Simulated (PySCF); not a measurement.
Ligand exchange on a metal centre used in film growth or etching (Nb F-OH). All species are isolated molecules in the gas phase. One relaxed conformer stands for each flexible species; it need not be the lowest.

Quantity: redistribution energy (mixed species minus the weighted end members), in kcal/mol.

A: 3 of 5 F replaced by OH: [Nb(F)2(OH)3]
B: 2 of 5 F replaced by OH: [Nb(F)3(OH)2]
C: 4 of 5 F replaced by OH: [Nb(F)(OH)4]
D: 1 of 5 F replaced by OH: [Nb(F)4(OH)]

### Question
Order them by redistribution energy (mixed species minus the weighted end members) (lowest first) at the level TPSSh-D3(BJ)/def2-TZVP // r2SCAN-D4/def2-SVP (PySCF).

### Answer
C (-4.62 kcal/mol), B (-4.25 kcal/mol), A (-3.38 kcal/mol), D (-1.35 kcal/mol)
